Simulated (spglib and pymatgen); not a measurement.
## CsNbN$_{2}$ structure problem

```yaml
crystal:
  lattice:
    - [0.00000, 4.48116, 4.48116]
    - [4.48116, 0.00000, 4.48116]
    - [4.48116, 4.48116, 0.00000]
  atoms:
    - { symbol: Cs, position: [0.75000, 0.75000, 0.75000] }
    - { symbol: Cs, position: [0.50000, 0.50000, 0.50000] }
    - { symbol: Nb, position: [0.25000, 0.25000, 0.25000] }
    - { symbol: Nb, position: [0.00000, 0.00000, 0.00000] }
    - { symbol: N, position: [0.12500, 0.12500, 0.12500] }
    - { symbol: N, position: [0.62500, 0.12500, 0.12500] }
    - { symbol: N, position: [0.12500, 0.12500, 0.62500] }
    - { symbol: N, position: [0.12500, 0.62500, 0.12500] }
```

Give the reciprocal lattice vectors (with 2π) and the volume of the Brillouin zone.

rows in 1/Å:
```
-0.7011   0.7011   0.7011
 0.7011  -0.7011   0.7011
 0.7011   0.7011  -0.7011
```

Zone volume 1.378 Å⁻³.

Reduce the Γ-centred 6×6×6 Monkhorst–Pack mesh by symmetry and time reversal: how many points are left?

16 of 216.

Coordinates from mp-8978 of the Materials Project (computed, not measured). (spglib and pymatgen; tolerance 0.01 Å.)
